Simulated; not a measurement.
Output of an unnamed-code run (abridged):

```
WARN the atoms were moved onto the symmetric positions of the space group found under crystal.symmetry.tolerance 1.0e-5 (fractional …
WARN output.stress: scf.convergence.dr2_threshold = 1e-7 eV (the SCF's general default) is looser than the 9e-10 eV advised for a printed stress (1e-10 eV for …
WARN output.stress: scf.exx.energy_threshold = 1e-6 eV is looser than the 9e-8 eV advised for a stress under a hybrid functional (1e-8 eV for each atom of the …
   [... lines left out ...]
Bands: 43, of which v1, the nominal top of the filled ones, is band 32 counted from 1 (31 counted from 0)
Symmetry: 12 space group operations
Space group: P-31m (ITA 162), of the structure as read, at distance tolerance 4.5e-5 Å
Magnetic group: BNS 162.73 (UNI 1303), of the structure as read, at distance tolerance 4.5e-5 Å
k-points: 7 of 27
PAW frozen core: Mn, regenerated for the run's functional, and the local potential with it
PAW frozen core: F, regenerated for the run's functional, and the local potential with it
Initial density: superposition of atomic densities (chi_scale 0.1, normalization cell, long waves kept (reshape's long-wave potential 0.11 eV rms))
Starting moments: Σ|m| = 4 μB on 1 of 9 sites
Initial wavefunctions: pseudopotential atomic-orbital guess
Eigensolver: davidson
Functional: x = pbe(κ = 0.804, μ = 0.2195149727645171), c = pbe(β = 0.06672455060314922), warm-up for x = pbe(κ = 0.804, μ = 0.2195149727645171) + 0.25 (exact − pbe) at short range (hse, ω = 0.20786987370883472 Å⁻¹), c = pbe(β = [...]
   [... inner SCF lines left out ...]
SCF 1 stopped early in 9 iterations: F = -9165.648101 eV  dr2 = 3.22e-4
Functional: x = pbe(κ = 0.804, μ = 0.2195149727645171) + 0.25 (exact − pbe) at short range (hse, ω = 0.20786987370883472 Å⁻¹), c = pbe(β = 0.06672455060314922); HSE06 as pw.x's `hse` composes it (authors' and Libxc's form: `xc: wpbeh`)
Exchange kernel: α = 0.2500, screened, ω = 0.2079 Å⁻¹, Wigner–Seitz truncation, v(0) = 1014.9203 eV·Å³, q-mesh 3×3×3, nearest image of the exchange supercell L = 13.31 Å, pair-density grid 24×24×24, without the augmentation charges, whose exchange [...]
SCF 2 stopped early in 7 iterations: F = -9163.672933 eV  dr2 = 2.36e-5
hybrid outer 1: dexx = +7.023e-2 eV, tail = 2.83e-4 eV
Exchange kernel: α = 0.2500, screened, ω = 0.2079 Å⁻¹, Wigner–Seitz truncation, v(0) = 1014.9203 eV·Å³, q-mesh 3×3×3, nearest image of the exchange supercell L = 13.31 Å, pair-density grid 24×24×24, without the augmentation charges, whose exchange [...]
SCF 3 converged in 8 iterations: F = -9163.672372 eV  dr2 = 2.01e-10
hybrid outer 2: dexx = +8.252e-6 eV, tail = 2.47e-7 eV, Δε = 7.32e-3 eV (about 2.50e-4 eV left of the loop's levels), ΔF = 2.12e-2 eV/Å (tail 3.34e-3)
Exchange kernel: α = 0.2500, screened, ω = 0.2079 Å⁻¹, Wigner–Seitz truncation, v(0) = 1014.9203 eV·Å³, q-mesh 3×3×3, nearest image of the exchange supercell L = 13.31 Å, pair-density grid 24×24×24, without the augmentation charges, whose exchange [...]
SCF 4 converged in 5 iterations: F = -9163.672371 eV  dr2 = 2.33e-10
hybrid outer 3: dexx = +1.306e-8 eV, tail = 6.52e-10 eV, Δε = 2.86e-4 eV (about 2.32e-5 eV left of the loop's levels), ΔF = 4.16e-4 eV/Å (tail 1.01e-4)
Stability not checked (fock_operator)
hybrid SCF converged: 3 outer / 20 inner (+9 warm-up), last move |dexx| = 1.31e-8 eV, tail = 6.52e-10 eV
Magnetization: 3.0000 μB (33.0000 up, 30.0000 down)
Absolute magnetization: 3.3994 μB (∫|ρ↑−ρ↓|, with the PAW one-centre terms)
Spin contamination: 0.0486 ħ² per cell (⟨S²⟩ above its minimum at these occupations)
Per-site moments (μB) at R_I (Å): [(0.0001362880333791743, 0.8503756651832695), (0.00013628803337903045, 0.8503756651832695), (2.6089600681206537, 0.765027050060421), (0.005321763183927511, 0.7650270500604212), (0.005321763183927725, [...]
Free energy (F): -9163.672371 eV
Frozen-core exchange: fock
Harris-Foulkes:  -9163.672371 eV  (|F-HF|=2.02e-10)
Internal energy: -9163.672371 eV  (E = F + TS)
E sigma→0 (E₀):  -9163.672371 eV
Fermi energy:    2.178389 eV
--- Per-component energies (eV) ---
  E_band       = -999.056871
  E_kinetic    = 1585.364695
  E_local      = -6578.433220  (includes V_loc(G=0)·N_el)
  E_nonlocal   = 597.832513
  E_hartree    = 2526.319021
  E_xc         = -490.850396
  E_vxc        = -623.691161  (∫ρ·V_xc dr)
  E_exx        = -246.531173  (= α·E_x^exact, valence–valence)
  E_paw        = -2412.004319  (= ΣΔE_a)
  E_vpaw       = -539.717593  (= ΣTr[D̂ρ^β])
  E_aug_tail   = 0.012476  (compensation charges beyond the density's cutoff)
  E_ewald      = -4145.004215
  E_core_change = -0.377750  (= ΣΔE_core)
  E_smearing   = -0.000000  (= −TS)
  E_closure    = -0.000002  (closes the sum)
  Σ components = -9163.672371   (vs F -9163.672371, Δ=0.00e0)
--- Forces (eV/Å), atoms counted from 1 ---
  atom   1  Li     0.00000000    -0.00000000    -0.00000000
  atom   2  Li    -0.00000000     0.00000000     0.00000000
  atom   3  Mn     0.00000000     0.00000000     0.00000000
  atom   4  F     -0.37137846     0.64324636    -0.45883812
  atom   5  F      0.37137846    -0.64324636     0.45883812
   [... lines left out ...]
--- Stress (GPa, compression-positive) ---
       -7.244880       0.000000       0.000000
       -0.000000      -7.244880       0.000000
        0.000000       0.000000      -7.127588
  P = ⅓ Tr σ = -7.2058 GPa (-72.058 kbar)
  The stress holds the Pulay correction. Without it, at fixed plane waves, as pw.x and ABINIT print it: P = -7.5982 GPa
--- Band table (eV; the first three rows and the last of 14) ---
  k-point 0 ↑: bands = ["-86.3071", "-53.4391", "-53.4391", "-53.4265", "-43.5881", "-43.5636", "-22.7394", "-21.9054", "-21.9054", "-21.8497", "-21.8384", "-21.8384", "-4.9518", "-4.7007", "-4.7007", "-4.1957", "-4.1957", "-4.0430", "-2.5159", [...]
  k-point 1 ↑: bands = ["-86.3071", "-53.4391", "-53.4391", "-53.4266", "-43.5880", "-43.5636", "-22.5781", "-22.0340", "-21.9460", "-21.9460", "-21.7943", "-21.7943", "-4.7200", "-4.7200", "-4.5981", "-4.1210", "-4.1210", "-3.7349", "-3.1026", [...]
  k-point 2 ↑: bands = ["-86.3071", "-53.4391", "-53.4391", "-53.4265", "-43.5829", "-43.5688", "-22.5999", "-22.0317", "-21.9408", "-21.8746", "-21.8718", "-21.7776", "-4.8465", "-4.6991", "-4.4958", "-4.1911", "-4.1528", "-3.8649", "-2.7115", [...]
  k-point 6 ↓: bands = ["-82.0423", "-48.8743", "-48.8682", "-48.8682", "-43.5752", "-43.5752", "-22.3184", "-21.9767", "-21.9767", "-21.9026", "-21.9026", "-21.8995", "-3.8828", "-3.8828", "-3.7741", "-3.0616", "-3.0616", "-3.0294", "-2.7018", [...]
```

The structure:

```
CELL_PARAMETERS angstrom
      4.92997     0.00000     0.00000
     -2.46498     4.26948     0.00000
      0.00000     0.00000     4.43567
ATOMIC_POSITIONS crystal
  Li 0.33333 0.66667 0.50000
  Li 0.66667 0.33333 0.50000
  Mn 0.00000 0.00000 0.00000
  F  0.00000 0.69212 0.24026
  F  0.00000 0.30788 0.75974
  F  0.30788 0.30788 0.24026
  F  0.69212 0.69212 0.75974
  F  0.69212 0.00000 0.24026
  F  0.30788 0.00000 0.75974
```
Moments meant for the start (each program seeds them in its own way; μB, in the order of the atoms Li Li Mn F F F F F F): 0.0 0.0 4.0 0.0 0.0 0.0 0.0 0.0 0.0.

Question: What input produced this log?

Answer: Other spellings and defaults could give the same log, and not every line can be read from it. The input that was run (DFT, HSE06, plane waves, default PAW files made with PBE):

Input for the unnamed code:
```yaml
crystal:
  lattice:
    - [4.929970, 0.000000, 0.000000]
    - [-2.464985, 4.269479, 0.000000]
    - [0.000000, 0.000000, 4.435670]
  atoms:
    - { symbol: Li, position: [0.333333, 0.666667, 0.500000] }
    - { symbol: Li, position: [0.666667, 0.333333, 0.500000] }
    - { symbol: Mn, position: [0.000000, 0.000000, 0.000000], spin: 4.0 }
    - { symbol: F, position: [0.000000, 0.692120, 0.240260] }
    - { symbol: F, position: [0.000000, 0.307880, 0.759740] }
    - { symbol: F, position: [0.307880, 0.307880, 0.240260] }
    - { symbol: F, position: [0.692120, 0.692120, 0.759740] }
    - { symbol: F, position: [0.692120, 0.000000, 0.240260] }
    - { symbol: F, position: [0.307880, 0.000000, 0.759740] }
basis:
  ecutwfc: 420.0
kpoints:
  mp_grid: { grid: [3, 3, 3] }
hamiltonian:
  xc: hse06
  pseudopotentials: { kind: paw }
magnetization:
  spin_polarized: true
scf:
  occupations: { method: fermi_dirac, width: 0.05 }
output:
  forces: true
  eigenvalues: true
  stress: true
```

The starting cell comes from a database of computed structures (which also holds hypothetical and non-ambient phases and stackings), without a prior relaxation at this level. With one magnetic atom in the cell only a parallel order is possible. With a pressure of about -7 GPa the cell is away from its equilibrium volume at this level. The unnamed code's pressure includes its estimate of the finite-basis (Pulay) stress.

The unnamed code is an electronic-structure program.
